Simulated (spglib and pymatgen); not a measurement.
Simulated powder pattern, Co Kα, λ = 1.79026 Å (kinematic, ideal powder, no thermal factors, no anomalous dispersion; the 14 strongest lines at most, above 1 %, up to 2θ = 90°):

```json
[
 {"2θ (°)": "19.49", "I/Imax (%)": "29"},
 {"2θ (°)": "32.09", "I/Imax (%)": "100"},
 {"2θ (°)": "37.82", "I/Imax (%)": "15"},
 {"2θ (°)": "39.57", "I/Imax (%)": "7.7"},
 {"2θ (°)": "46.02", "I/Imax (%)": "36"},
 {"2θ (°)": "50.42", "I/Imax (%)": "5.9"},
 {"2θ (°)": "57.20", "I/Imax (%)": "41"},
 {"2θ (°)": "61.03", "I/Imax (%)": "6.4"},
 {"2θ (°)": "67.12", "I/Imax (%)": "22"},
 {"2θ (°)": "70.64", "I/Imax (%)": "6.2"},
 {"2θ (°)": "76.35", "I/Imax (%)": "19"},
 {"2θ (°)": "80.81", "I/Imax (%)": "2.1"},
 {"2θ (°)": "85.22", "I/Imax (%)": "7.8"},
 {"2θ (°)": "88.51", "I/Imax (%)": "3.8"}
]
```

**Question.** Pick the candidate that matches the pattern.
(A) Cs2NaErF6, Fm-3m (No. 225), a = b = c = 9.1601 Å, α = β = γ = 90.00°
(B) Cs2NaYF6, Fm-3m (No. 225), a = b = c = 9.2014 Å, α = β = γ = 90.00°
(C) Cs2NaScF6, Fm-3m (No. 225), a = b = c = 8.9929 Å, α = β = γ = 90.00°

**Answer.** A, Cs2NaErF6, Fm-3m (No. 225), a = b = c = 9.1601 Å, α = β = γ = 90.00°

Other candidates: Cs2NaYF6, DFT-relaxed, Materials Project mp-13925; Cs2NaScF6, DFT-relaxed, Materials Project mp-6204.

Structure: Materials Project mp-13816, relaxed with DFT. Worked out with spglib and pymatgen to 0.01 Å.
